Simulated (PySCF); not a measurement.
Gas-phase reaction: 2 CH₂Cl₂ → Cl₂ + C₂H₂ (acetylene) + 2 HCl

Energies from PySCF, thermal terms from the rigid-rotor harmonic-oscillator model, ideal gas at 1 bar. Table values come from the NASA 1993 polynomials. † marks an energy on the PBE0/def2-TZVP geometry and frequencies; other levels use their own. 6-31G* has spherical d functions here. All species are closed-shell singlets. B3LYP is the form with VWN-RPA correlation.

Levels: a) LDA/def2-TZVP†; b) B3LYP/def2-TZVP†; c) PBE0/def2-TZVP; d) PBE/def2-TZVP†; e) B3LYP/6-31G*.

**Question.** Order the levels by the distance of their ΔH°(298 K) from the table for this reaction, closest first.

**Answer.** b (-11 kJ), d (+25 kJ), c (+42 kJ), e (+64 kJ), a (+93 kJ)

The table gives 234 kJ. The order holds for this reaction alone, and for the 1993 entries, some of which have been revised since.
